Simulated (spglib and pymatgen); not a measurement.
Simulated powder pattern, Fe Kα, λ = 1.93735 Å (kinematic, ideal powder, no thermal factors, no anomalous dispersion; the 14 strongest lines at most, above 1 %, up to 2θ = 90°):

```csv
2θ (°),I/Imax (%)
22.02,21
28.71,13
37.75,7.0
43.02,12
44.14,100
44.91,19
54.46,33
59.45,6.7
60.08,11
63.94,5.1
71.79,5.9
73.17,20
80.64,11
82.30,16
```

### Question
Pick the candidate that matches the pattern.
A. Ho(SiAu)2, I4/mmm (No. 139), a = b = 4.2341 Å, c = 10.1437 Å, α = β = γ = 90.00°
B. SrSi3Au, I4mm (No. 107), a = b = 4.4276 Å, c = 9.9097 Å, α = β = γ = 90.00°
C. La(SiAu)2, I4/mmm (No. 139), a = b = 4.3838 Å, c = 10.1866 Å, α = β = γ = 90.00°
D. Ho(SiOs)2, I4/mmm (No. 139), a = b = 4.1668 Å, c = 9.5509 Å, α = β = γ = 90.00°

### Answer
A, Ho(SiAu)2, I4/mmm (No. 139), a = b = 4.2341 Å, c = 10.1437 Å, α = β = γ = 90.00°

Other candidates: SrSi3Au, DFT-relaxed, Materials Project mp-1067925; La(SiAu)2, DFT-relaxed, Materials Project mp-11859; Ho(SiOs)2, DFT-relaxed, Materials Project mp-5219.

Structure: Materials Project mp-569013, relaxed with DFT. Worked out with spglib and pymatgen to 0.01 Å.
